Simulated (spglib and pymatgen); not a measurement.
This cell was written in a non-standard basis with a shifted origin.

```xyz
13
Lattice="5.2037 6.5755 1.1329 -1.1496 -2.3787 3.3019 7.5129 3.2019 2.2144" Properties=species:S:1:pos:R:3 pbc="T T T"
Be    -0.1057    -0.8926     2.0058
Be     7.1111     6.0436     4.0995
Be     3.1475     3.6638     1.0050
Be     6.8274     5.1855     2.0285
Be     2.1392     2.0256     2.1818
Be     6.2526     3.9961     3.6795
Be     7.4977     4.1262     5.5606
Be     4.3021     1.9770     1.5458
Be     3.7273     0.7876     3.1968
Be     0.9026     0.7455     0.8291
Be     5.4706     2.0279     3.3432
Be     5.0841     3.9452     1.8820
Ti     3.5480     3.4840     3.7228
```

Task: Determine the space group and list the independent atoms.

Result: Hexagonal, point group 6/mmm, Pearson symbol hP13; the primitive cell holds 13 atoms. Sites, in one of the equivalent choices of origin:

Space group P6/mmm (No. 191); a = 4.2288 Å, b = 4.2288 Å, c = 7.3292 Å, α = 90.00°, β = 90.00°, γ = 120.00°

```
atom  site  symmetry       x       y       z
----  ----  --------  ------  ------  ------
Ti      1a     6/mmm  0.0000  0.0000  0.0000
Be      2c      -6m2  0.3333  0.6667  0.0000
Be      2d      -6m2  0.3333  0.6667  0.5000
Be      2e       6mm  0.0000  0.0000  0.3475
Be      6i       2mm  0.5000  0.5000  0.2406
```

Structure: Materials Project mp-11280, relaxed with DFT. By spglib and pymatgen, symprec 0.01 Å.
